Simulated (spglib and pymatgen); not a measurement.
# Ca(GaP)2 structure problem

```
CELL_PARAMETERS angstrom
      3.84094     0.00000     0.00000
     -1.92047     3.32635     0.00000
      0.00000     0.00000    16.40002
ATOMIC_POSITIONS crystal
  Ca 0.00000 0.00000 0.00000
  Ca 0.00000 0.00000 0.50000
  Ga 0.66667 0.33333 0.82453
  Ga 0.33333 0.66667 0.17547
  Ga 0.33333 0.66667 0.32453
  Ga 0.66667 0.33333 0.67547
  P  0.66667 0.33333 0.38452
  P  0.33333 0.66667 0.61548
  P  0.33333 0.66667 0.88452
  P  0.66667 0.33333 0.11548
```

Question: Compute the reciprocal basis b1, b2, b3 (a_i·b_j = 2π δ_ij).

Answer: rows in 1/Å:
```
1.6358  0.9445  0.0000
0.0000  1.8889  0.0000
0.0000  0.0000  0.3831
```

Zone volume 1.184 Å⁻³.

Question: Reduce the Γ-centred 13×13×3 Monkhorst–Pack mesh by symmetry and time reversal: how many points are left?

Answer: 42 of 507.

Coordinates from mp-1078849 of the Materials Project (computed, not measured). (spglib and pymatgen; tolerance 0.01 Å.)
